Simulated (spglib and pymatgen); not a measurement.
# ErTlSe2 in R-3m

```cif
data_Er3Se6Tl3
_chemical_formula_sum 'Er3 Tl3 Se6'
_space_group_name_H-M_alt 'R-3m :H'
_space_group_IT_number 166
_space_group_name_Hall '-R 3 2"'
_cell_length_a 4.12970
_cell_length_b 4.12970
_cell_length_c 23.20093
_cell_angle_alpha 90.000
_cell_angle_beta 90.000
_cell_angle_gamma 120.000
loop_
_atom_site_label
_atom_site_type_symbol
_atom_site_symmetry_multiplicity
_atom_site_Wyckoff_symbol
_atom_site_fract_x
_atom_site_fract_y
_atom_site_fract_z
_atom_site_occupancy
Er1 Er 3 a 0.00000 0.00000 0.00000 1
Tl1 Tl 3 b 0.00000 0.00000 0.50000 1
Se1 Se 6 c 0.00000 0.00000 0.26613 1
```

### Question
Decompose the zone-centre vibrations into irreducible representations and say which are IR or Raman active.

### Answer
Point group -3m, 4 atoms in the primitive cell, 12 modes. Γ = A1g + Eg + 3A2u + 3Eu. Acoustic: A2u + Eu. IR active: 2A2u + 2Eu. Raman active: A1g + Eg. Silent: none. (Labels as in phonopy's character tables, standard setting.)

Structure: Materials Project mp-570117, relaxed with DFT. By spglib and pymatgen, symprec 0.01 Å.
